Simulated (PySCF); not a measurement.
Gas-phase reaction: (CH₃)₃N + 3 C ⇌ NH₃ + C₆H₆

Energies from PySCF (xtb for GFN2), thermal terms from the rigid-rotor harmonic-oscillator model, ideal gas at 1 bar. † marks an energy on the PBE0/def2-TZVP geometry and frequencies; other levels use their own. MP2 freezes the core. Open shells (unrestricted): C (multiplicity 3); the rest are closed-shell singlets. GFN2 has no spin-polarisation term. Spin-orbit splitting is ignored; it lowers the true energy and changes the entropy of C. MP2 isn't extrapolated to the basis-set limit.

ωB97X-V/def2-TZVP† gives ΔH°(298 K) = -2064 kJ.

Problem. What do MP2/def2-TZVPP†, BLYP/def2-TZVP†, GFN2-xTB give?

Solution. MP2/def2-TZVPP†: -2134 kJ; BLYP/def2-TZVP†: -2091 kJ; GFN2-xTB: -2605 kJ. For scale, ΔH°(298 K) is -2064 kJ at this level, -2084 kJ at ωB97M-V/def2-TZVP†, and runs from -2605 to -1483 kJ over the 18 levels computed.
